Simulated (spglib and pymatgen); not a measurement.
Simulated powder pattern, Cu Kα1, λ = 1.54056 Å (kinematic, ideal powder, no thermal factors, no anomalous dispersion; the 14 strongest lines at most, above 1 %, up to 2θ = 90°):

| 2θ (°) | I/Imax (%) |
|---|---|
| 18.01 | 28 |
| 20.82 | 5.9 |
| 29.61 | 100 |
| 34.87 | 14 |
| 36.48 | 36 |
| 42.37 | 55 |
| 46.39 | 5.4 |
| 52.54 | 41 |
| 56.00 | 5.4 |
| 61.47 | 32 |
| 69.70 | 18 |
| 73.64 | 9.8 |
| 77.51 | 10 |
| 85.08 | 22 |

Which structure gives this pattern?
A) Rb2LiAsF6, Fm-3m (No. 225), a = b = c = 8.5254 Å, α = β = γ = 90.00°
B) KRb2AsF6, Fm-3m (No. 225), a = b = c = 9.2427 Å, α = β = γ = 90.00°
C) Rb2LiYF6, Fm-3m (No. 225), a = b = c = 8.7133 Å, α = β = γ = 90.00°
D) Rb2LiScF6, Fm-3m (No. 225), a = b = c = 8.4671 Å, α = β = γ = 90.00°

A, Rb2LiAsF6, Fm-3m (No. 225), a = b = c = 8.5254 Å, α = β = γ = 90.00°

Other candidates: KRb2AsF6, DFT-relaxed, Materials Project mp-1113892; Rb2LiScF6, DFT-relaxed, Materials Project mp-1113703; Rb2LiYF6, DFT-relaxed, Materials Project mp-1110649.

Structure: Materials Project mp-1113748, relaxed with DFT. Worked out with spglib and pymatgen to 0.01 Å.
